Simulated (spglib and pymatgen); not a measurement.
Bi: one structure

Space group Cmce (No. 64); a = 11.080 Å, b = 6.808 Å, c = 6.904 Å, α = 90.00°, β = 90.00°, γ = 90.00°

| atom | site | symmetry | x | y | z |
|---|---|---|---|---|---|
| Bi | 8d | 2.. | 0.2040 | 0.0000 | 0.0000 |
| Bi | 8f | m.. | 0.0000 | 0.1669 | 0.3330 |

Problem. Which lines does a powder of this crystal give with neutron radiation (λ = 1.5401 Å)?

Solution. Simulated powder pattern, neutron, λ = 1.5401 Å (kinematic, ideal powder, no thermal factors, coherent scattering alone; the 30 strongest lines at most, above 1 %, up to 2θ = 90°):

```
2θ (°)  I/Imax (%)       hkl
------  ----------  --------
29.22           30     (021)
30.09           56     (112)
30.39          100     (311)
30.48           87     (202)
30.79           86     (220)
32.28           43     (400)
33.47           46     (221)
37.05           53     (022)
38.01           36     (312)
40.58           20     (222)
42.20           33     (113)
42.68           32     (131)
44.09           28     (421)
44.93           27     (511)
50.70           22     (512)
55.48           19     (114)
55.72           30     (204)
56.50           29     (240)
59.40           68     (513)
59.78           67     (531)
60.03           23     (024)
60.59           23     (042)
61.56           38     (711)
62.69           87     (333)
74.61           23     (315)
75.61           22     (351)
84.01           19     (006)
85.48           19     (060)
85.85           69     (733)
88.05           18  (10 0 0)
```

The structure is the DFT-relaxed one (GGA, GGA+U or r2SCAN) of Materials Project entry mp-1078637. (spglib and pymatgen; tolerance 0.01 Å.)
